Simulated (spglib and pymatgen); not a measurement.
## MnO₂: one structure

An unreduced description of a crystal follows.

```
CELL_PARAMETERS angstrom
     -6.86092     8.43575    -7.07951
     -1.27606    -2.16983    -1.34885
     -9.50857     1.96517    -0.21238
ATOMIC_POSITIONS crystal
  Mn 0.62984 0.26972 0.25418
  Mn 0.58824 0.69672 0.82718
  Mn 0.60904 0.48322 0.54068
  Mn 0.37384 0.73492 0.28898
  Mn 0.10904 0.98322 0.54068
  Mn 0.84424 0.23152 0.79238
  O  0.19874 0.67042 0.35348
  O  0.01934 0.29602 0.72788
  O  0.72344 0.76262 0.26128
  O  0.70274 0.97712 0.54678
  O  0.93484 0.91942 0.60448
  O  0.76874 0.55122 0.97268
  O  0.28324 0.04702 0.47688
  O  0.44934 0.41522 0.10868
  O  0.49464 0.20382 0.82008
  O  0.52954 0.75652 0.26738
  O  0.68854 0.20992 0.81398
  O  0.51534 0.98932 0.53458
```

Question: Find the space group, the conventional cell and the occupied Wyckoff positions.

Answer: Monoclinic, point group 2/m, Pearson symbol mP18; the primitive cell holds 18 atoms. Sites, in one of the equivalent choices of origin:

Space group P2/m (No. 10); a = 9.282 Å, b = 2.856 Å, c = 9.374 Å, α = γ = 90.00°, β = 91.87°

| atom | site | symmetry | x | y | z |
|---|---|---|---|---|---|
| Mn | 1f | 2/m | 0.0000 | 0.5000 | 0.5000 |
| Mn | 2m | m | 0.0131 | 0.0000 | 0.7648 |
| Mn | 1d | 2/m | 0.5000 | 0.0000 | 0.0000 |
| Mn | 2n | m | 0.2343 | 0.5000 | 0.0208 |
| O | 2n | m | 0.0917 | 0.5000 | 0.1597 |
| O | 2m | m | 0.0975 | 0.0000 | 0.4103 |
| O | 2n | m | 0.1104 | 0.5000 | 0.6742 |
| O | 2m | m | 0.8528 | 0.0000 | 0.0795 |
| O | 2n | m | 0.5998 | 0.5000 | 0.0937 |
| O | 2m | m | 0.3350 | 0.0000 | 0.1144 |

Structure: Materials Project mp-796336, relaxed with DFT. Analysis: spglib and pymatgen, 0.01 Å.
